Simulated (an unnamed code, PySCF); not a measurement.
This unnamed-code input computes a SVWN5/def2-TZVPD energy:

Input for the unnamed code:
```yaml
crystal:
  periodic: [false, false, false]
  atoms:
    - {symbol: Li, position_ang: [-1.19907234, -0.85376946, 0.01581383]}
    - {symbol: Li, position_ang: [1.58418965, -0.95596872, -0.00583821]}
    - {symbol: Li, position_ang: [-0.38511731, 1.80973817, -0.00997563]}
basis:
  gaussian:
    orbitals: def2-TZVPD
hamiltonian:
  xc: {name: SVWN5}
magnetization: {spin_polarized: true, initial_magnetization: 1}
output: {forces: true}
```

Problem. Write an input for the same energy in PySCF and say what it gives.

Solution. 
```python
from pyscf import gto, scf, dft

mol = gto.M(
    atom='''
    Li   -1.19907234   -0.85376946    0.01581383
    Li    1.58418965   -0.95596872   -0.00583821
    Li   -0.38511731    1.80973817   -0.00997563
    ''',
    basis='def2-tzvpd',
    charge=0,
    spin=1,
    verbose=4,
)

mf = dft.UKS(mol, xc='svwn').density_fit(auxbasis='def2-universal-jkfit')
mf.grids.level = 3
mf.conv_tol = 1e-9
mf.max_cycle = 100
mf.max_memory = 1500
mf.kernel()
if not mf.converged:
    mf = mf.newton()
    mf.kernel(mf.make_rdm1())
for _ in range(2):
    mo, _, stable, _ = mf.stability(return_status=True)
    if stable:
        break
    mf.kernel(mf.make_rdm1(mo, mf.mo_occ))
mf.analyze()
```
It gives -22.09358 Eh, and the unnamed code -22.09354 Eh, a difference of 0.04 mEh, from the treatment of integrals and grids.

It need not be the lowest isomer of its formula.
